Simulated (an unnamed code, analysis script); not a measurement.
## Free-standing triangular Os monolayer, spacing 3.288 Å: anisotropy, cost against accuracy

Wanted: the easy axis, the anisotropy energy and the orbital moments of a free-standing triangular Os monolayer, spacing 3.288 Å, with the cost of each level.

Program: the unnamed code. Level of theory: PBE, PAW set soft_1. Results are calculated unless marked as measured.

This is a report of a sequence of runs, with most program output left out.

### 1. The structure

The cell holds 1 atom: 1 Os. Its edges and angles: a = 3.288 Å, b = 3.288 Å, c = 14.000 Å, α = 90.0°, β = 90.0°, γ = 120.0°. An idealised lattice of chosen spacing, in vacuum. Vacuum lies along c.

### 2. Starting state

A collinear run comes first: it shows whether moments survive, and how large they are.

input.yaml

```yaml
crystal:
  lattice:
    - [3.288, 0.0, 0.0]
    - [-1.644, 2.847492, 0.0]
    - [0.0, 0.0, 14.0]
  atoms:
    - { symbol: Os, position: [0.0, 0.0, 0.5], spin: 1.0 }
magnetization:
  spin_polarized: true
kpoints:
  mp_grid: { grid: [8, 8, 1] }
hamiltonian:
  xc: pbe
  pseudopotentials: { kind: paw, paw: { folder: soft_1 } }
scf:
  occupations: { method: fermi_dirac, width: 0.05 }
  max_iter: 120
  convergence: { dr2_threshold: 1.0e-08 }
  lower_state_search: "off"
```

Launch:

```bash
dft run input.yaml --threads 4 --pin off --max-ram 8192MiB --backend cpu --events-out ev --progress --plain --runs-dir out
```

It took 0.92 s on 4 threads of Arm Neoverse V1, shared host; peak memory 0.31 GiB.

Spin moment in the atom's sphere by atom:

```
atom  spin moment in the atom's sphere (μB)
 Os1                                   2.28
```

The run ends ferromagnetic, with a net moment of 2.53 μB a cell. With one Os atom carrying the moment, parallel order of its images is forced by the cell, not found.

### 3. The same state on a denser mesh

Levels at the Fermi energy are partly filled, so moments and energy differences can hang on the k-mesh, and the state is solved again on a denser one.

input.yaml, the sections that differ from step 2:

```yaml
crystal:
  lattice:
    - [3.288, 0.0, 0.0]
    - [-1.644, 2.847492, 0.0]
    - [0.0, 0.0, 14.0]
  atoms:
    - { symbol: Os, position: [0.0, 0.0, 0.5], spin: 2.28 }
kpoints:
  mp_grid: { grid: [19, 19, 1] }
basis:
  ecutwfc: 420.0
checkpoint:
  read: start
  write: ck
  compress: false
  write_wavefunctions: false
  write_every: 100000
# magnetization, hamiltonian, scf: as in step 2
```

Wall time 1.6 s (4 threads); peak memory 0.4 GiB; 5.5 s of CPU time.

Spin moment in the atom's sphere by atom:

```
atom  spin moment in the atom's sphere (μB)
 Os1                                   2.34
```

The run ends ferromagnetic, with a net moment of 2.55 μB a cell, against 2.53 μB on the first mesh.

The folder named start holds the saved collinear state.

### 4. Moments along the normal, mesh 13×13×1

Spin–orbit coupling ties the moments to the lattice. One self-consistent run is made for each direction, alike in all else, and the energies are subtracted.

input.yaml, the sections that differ from step 3:

```yaml
crystal:
  lattice:
    - [3.288, 0.0, 0.0]
    - [-1.644, 2.847492, 0.0]
    - [0.0, 0.0, 14.0]
  atoms:
    - { symbol: Os, position: [0.0, 0.0, 0.5], spin: 2.34, spin_axis: [0.0, 0.0, 1.0] }
kpoints:
  mp_grid: { grid: [13, 13, 1] }
hamiltonian:
  xc: pbe
  noncollinear_xc: locally_collinear
  pseudopotentials: { kind: paw_fr, paw: { folder: soft_1 } }
magnetization:
  noncollinear: true
  spin_orbit: true
output:
  hubbard: { sites: [{ species: Os, l: d }] }
# scf, basis: as in step 3
# checkpoint: removed
```

Launch:

```bash
dft run input.yaml --threads 1 --pin off --max-ram 2048MiB --backend cpu --events-out ev --progress --plain --runs-dir out
```

It took 27 s on 1 thread; peak memory 0.51 GiB.

It ends ferromagnetic, with 2.15 μB on the largest site. The orbital moment of Os no. 1 has a size of 0.70 μB.

Orbital moment of the d or f shell by atom:

```
atom  x (μB)  y (μB)  z (μB)   size
 Os1   0.000   0.000   0.696  0.696
```

### 5. Moments in plane, along a, mesh 13×13×1

Edit input.yaml of step 4 so:

```diff
@@ -6,3 +6,3 @@
   atoms:
-    - { symbol: Os, position: [0.0, 0.0, 0.5], spin: 2.34, spin_axis: [0.0, 0.0, 1.0] }
+    - { symbol: Os, position: [0.0, 0.0, 0.5], spin: 2.34, spin_axis: [1.0, 0.0, 0.0] }
 kpoints:
```

Elapsed: 55 s, on 1 thread; peak memory 0.63 GiB.

It ends ferromagnetic, with 2.11 μB on the largest site, 46.7 meV from the first direction. The orbital moment of Os no. 1 has a size of 0.63 μB.

Between step 4 and this run (direction in plane, along a) the value for the largest orbital moment of the d or f shell moves from 0.696 μB to 0.626 μB (-10 %).

### 6. Moments in plane, across a, mesh 13×13×1

Edit input.yaml of step 5 so:

```diff
@@ -6,3 +6,3 @@
   atoms:
-    - { symbol: Os, position: [0.0, 0.0, 0.5], spin: 2.34, spin_axis: [1.0, 0.0, 0.0] }
+    - { symbol: Os, position: [0.0, 0.0, 0.5], spin: 2.34, spin_axis: [0.0, 1.0, 0.0] }
 kpoints:
```

Elapsed: 60 s, on 1 thread; peak memory 0.64 GiB.

It ends ferromagnetic, with 2.11 μB on the largest site, 46.7 meV from the first direction. The orbital moment of Os no. 1 has a size of 0.62 μB.

For the largest orbital moment of the d or f shell, step 4 gave 0.696 μB; this run, with direction in plane, across a, gives 0.618 μB (-11 %).

### 7. Moments along the normal, mesh 19×19×1

The anisotropy is a small difference of large sums over k, so the mesh is changed to 19×19×1.

Edit input.yaml of step 6 so:

```diff
@@ -6,5 +6,5 @@
   atoms:
-    - { symbol: Os, position: [0.0, 0.0, 0.5], spin: 2.34, spin_axis: [0.0, 1.0, 0.0] }
+    - { symbol: Os, position: [0.0, 0.0, 0.5], spin: 2.34, spin_axis: [0.0, 0.0, 1.0] }
 kpoints:
-  mp_grid: { grid: [13, 13, 1] }
+  mp_grid: { grid: [19, 19, 1] }
 hamiltonian:
```

Wall time 69 s (1 thread); peak memory 0.6 GiB.

It ends ferromagnetic, with 2.12 μB on the largest site. The orbital moment of Os no. 1 has a size of 0.69 μB.

### 8. Force theorem on 19×19×1

The force theorem adds spin–orbit coupling to the states of one collinear run, with charge and longitudinal magnetisation frozen, and gives all directions at once.

input.yaml, the sections that differ from step 7:

```yaml
crystal:
  lattice:
    - [3.288, 0.0, 0.0]
    - [-1.644, 2.847492, 0.0]
    - [0.0, 0.0, 14.0]
  atoms:
    - { symbol: Os, position: [0.0, 0.0, 0.5], spin: 2.34 }
magnetization:
  spin_polarized: true
hamiltonian:
  xc: pbe
  pseudopotentials: { kind: paw, paw: { folder: soft_1 } }
output:
  eigenstates:
    nscf_kmesh: { grid: [19, 19, 1] }
    top_band: c60
    magnetocrystalline_anisotropy:
      directions:
        - [0, 0, 1]
        - [1.0, 0.0, 0.0]
        - [0.0, 1.0, 0.0]
        - [0.707107, 0.0, 0.707107]
checkpoint:
  read: start
# kpoints, scf, basis: as in step 7
```

It took 77 s on 1 thread; peak memory 0.53 GiB.

magnetocrystalline_anisotropy.tsv:

```text
# direction_x	direction_y	direction_z	energy_mev	energy_tetrahedra_mev	beyond_first_order_mev	atom_0_mev	spread_mev	spread_tetrahedra_mev	orbital_0_along_direction_mub
# format = dft-magnetocrystalline-anisotropy/3
# nscf_kmesh_grid = 19 19 1
# nscf_kmesh_shift = 0 0 0
# n_bands = 68
# occupation_method = fermi_dirac
# smearing_width_ev = 0.05
# xc_rung = gga
# a1_ang = 3.288 0 0
# a2_ang = -1.644 2.84749 0
# a3_ang = 0 0 14
# atom = 0 Os 0 0 0.5
# kernel_functional = own
# kernel_scale = 1.05699
# goldstone_residual = 0.030057
# bands_end_over_fermi_ev = 32.0179
# easy_direction_run = 0
# easy_direction_tetrahedra = 0
0	0	1	0	0	5.57445	0	0	0	0.578313
1	0	0	40.5987	41.6113	1.12767	33.4403	4.81213	5.60414	0.474714
0	1	0	40.8406	41.9847	1.13418	33.8384	4.59024	3.95257	0.467416
0.707107	0	0.707107	18.8005	19.5793	2.89691	15.4199	2.56215	4.15774	0.526113
```

### 9. Moments along the normal, mesh 25×25×1

The anisotropy is a small difference of large sums over k, so the mesh is changed to 25×25×1.

input.yaml, the sections that differ from step 8:

```yaml
crystal:
  lattice:
    - [3.288, 0.0, 0.0]
    - [-1.644, 2.847492, 0.0]
    - [0.0, 0.0, 14.0]
  atoms:
    - { symbol: Os, position: [0.0, 0.0, 0.5], spin: 2.34, spin_axis: [0.0, 0.0, 1.0] }
kpoints:
  mp_grid: { grid: [25, 25, 1] }
hamiltonian:
  xc: pbe
  noncollinear_xc: locally_collinear
  pseudopotentials: { kind: paw_fr, paw: { folder: soft_1 } }
magnetization:
  noncollinear: true
  spin_orbit: true
output:
  hubbard: { sites: [{ species: Os, l: d }] }
# scf, basis: as in step 8
# checkpoint: removed
```

The job ended after 82 s (1 thread; peak memory 0.7 GiB).

It ends ferromagnetic, with 2.14 μB on the largest site. The orbital moment of Os no. 1 has a size of 0.69 μB.

### 10. Moments along the normal, mesh 33×33×1

The anisotropy is a small difference of large sums over k, so the mesh is changed to 33×33×1.

Edit input.yaml of step 9 so:

```diff
@@ -8,3 +8,3 @@
 kpoints:
-  mp_grid: { grid: [25, 25, 1] }
+  mp_grid: { grid: [33, 33, 1] }
 hamiltonian:
```

Run time: 2.1 min. Hardware: 1 thread; peak memory 0.89 GiB.

It ends ferromagnetic, with 2.13 μB on the largest site. The orbital moment of Os no. 1 has a size of 0.70 μB.

The spin–orbit runs not shown (10) differ from those above in the direction alone.

### 11. Analysis

Moments typed tilted by 45 degrees turned away from that direction in at least one run, so that direction is left out.

Directions (Cartesian, up to a sign that does not matter): normal = (0, 0, 1); in plane, along a = (1, 0, 0); in plane, across a = (0, 1, 0).

Energies by direction:

```
         method           basis     mesh  smearing (eV)  E normal (meV/cell)  E in plane, along a (meV/cell)  E in plane, across a (meV/cell)  cost of the runs that converged (core minutes)
self-consistent  PAW set soft_1  13x13x1           0.05                    0                           46.69                            46.74                                           3.482
self-consistent  PAW set soft_1  19x19x1           0.05                    0                           42.22                            42.56                                           8.768
  force theorem  PAW set soft_1  19x19x1           0.05                    0                            40.6                            40.84                                           1.276
self-consistent  PAW set soft_1  25x25x1           0.05                    0                           42.64                            42.89                                           13.58
self-consistent  PAW set soft_1  33x33x1           0.05                    0                           42.53                            42.81                                           26.18
```

Atoms are numbered from 1 in the order of the input (the log counts from 0); those that repeat these sizes, with either sign, are left out. Spin and orbital moments of the d and f shells:

```
         method           basis     mesh           direction      atom  shell spin along it (μB)  orbital moment along it (μB)
self-consistent  PAW set soft_1  13x13x1              normal  Os no. 1                     2.243                        0.6962
self-consistent  PAW set soft_1  13x13x1   in plane, along a  Os no. 1                     2.194                        0.6261
self-consistent  PAW set soft_1  13x13x1  in plane, across a  Os no. 1                     2.192                        0.6181
self-consistent  PAW set soft_1  19x19x1              normal  Os no. 1                     2.211                        0.6857
self-consistent  PAW set soft_1  19x19x1   in plane, along a  Os no. 1                     2.147                        0.6327
self-consistent  PAW set soft_1  19x19x1  in plane, across a  Os no. 1                     2.148                        0.6246
self-consistent  PAW set soft_1  25x25x1              normal  Os no. 1                     2.231                        0.6944
self-consistent  PAW set soft_1  25x25x1   in plane, along a  Os no. 1                     2.143                        0.6313
self-consistent  PAW set soft_1  25x25x1  in plane, across a  Os no. 1                     2.143                        0.6235
self-consistent  PAW set soft_1  33x33x1              normal  Os no. 1                     2.228                         0.698
self-consistent  PAW set soft_1  33x33x1   in plane, along a  Os no. 1                     2.144                        0.6293
self-consistent  PAW set soft_1  33x33x1  in plane, across a  Os no. 1                     2.143                        0.6214
```

### 12. Outcome

```json
{
 "easy direction among those tried, spin–orbit part": "normal",
 "hardest less easiest direction, mesh 33x33x1": "42.8 meV a cell of 1 atom",
 "orbital moment of Os no. 1 along its axis, moments normal": "0.698 μB"
}
```

In words: The easy direction among those tried is normal, by 42.8 meV a cell against the hardest one tried, on the mesh 33x33x1. All levels agree on the spin–orbit part's easy direction. E(in plane, along a) − E(normal) runs from 40.6 to 46.7 meV over the levels, while their cost spans 1.3 to 26 core minutes. On Os no. 1 the orbital moment's part along the typed axis, for moments normal, is parallel to the spin, 31 % of it. Magnetic dipole terms are not in these energies. Point dipoles of the size of the site spins add -0.057 meV for «in plane, along a» and -0.057 meV for «in plane, across a» against «normal», which leaves the lowest direction as it is. All of this holds for the ferromagnetic order, the only one run; whether the real compound orders so is not tested. Energies are free energies at a smearing of 0.05 eV, and with partly filled levels differences shift, at times strongly, as the smearing goes to zero. The cell was taken as built, with atoms unrelaxed. In doubt: the program's search for lower states was switched off, so a lower magnetic state than those reached may exist.

[Logs and program files are shortened in this print: banners, set-up blocks, solver, clock and traceback lines can be left out without a mark of their own.]

[Logs are printed without paths, hosts, clocks, repeated set-up lines and the standing remarks that a program may print on its own settings, such as how far it seeks lower states.]

[Hosts, paths, dates, database ids (printed as entryN), source tags and the programs' standing remarks are cut or masked in the printed files.]
